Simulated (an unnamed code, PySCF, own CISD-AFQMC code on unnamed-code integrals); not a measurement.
Series SiXY, Y = H, computed as singlets and as triplets. All species are isolated molecules in the gas phase. One relaxed conformer stands for each flexible species; it need not be the lowest. Strings in code marks are SMILES.

Quantity: adiabatic spin-state energy, in kJ/mol. HF references are unrestricted for open shells and restricted for singlets. The restricted reference of `[SiH2]`, `F[SiH]`, `[SiH]Cl`, `O[SiH]` and `[SiH]S` is unstable towards unrestricted orbitals. AFQMC values (own CISD-AFQMC code on the unnamed code integrals) carry a statistical error of up to ±1.15 kJ/mol (one standard error) and the bias of the phaseless constraint.

Level 1: composite: frozen-core CCSD(T) with HF/cc-pVQZ and the correlation energy extrapolated as X^-3 from cc-pVTZ and cc-pVQZ, plus phaseless AFQMC minus CCSD(T) in cc-pVTZ // PBE0-D3(BJ)/def2-TZVP (unnamed code)
Level 2: LC-ωPBE/cc-pVTZ // PBE0-D3(BJ)/def2-TZVP (unnamed code)
Level 3: LDA/cc-pVTZ // PBE0-D3(BJ)/def2-TZVP (unnamed code)
Level 4: PBE-D3(BJ)/def2-TZVP // PBE0-D3(BJ)/def2-TZVP (PySCF)

```json
[
 {"species": "`[SiH]S`: multiplicity 3 minus multiplicity 1", "level 1": "149.8", "level 2": "119.9", "level 3": "152.2", "level 4": "136.6"},
 {"species": "`F[SiH]`: multiplicity 3 minus multiplicity 1", "level 1": "160.3", "level 2": "131.7", "level 3": "158.7", "level 4": "143.4"},
 {"species": "`[SiH]Cl`: multiplicity 3 minus multiplicity 1", "level 1": "142.4", "level 2": "110.9", "level 3": "140.3", "level 4": "126.2"},
 {"species": "`[SiH2]`: multiplicity 3 minus multiplicity 1", "level 1": "85.2", "level 2": "53.8", "level 3": "80.6", "level 4": "68.0"},
 {"species": "`O[SiH]`: multiplicity 3 minus multiplicity 1", "level 1": "167.5", "level 2": "136.3", "level 3": "163.2", "level 4": "147.8"}
]
```
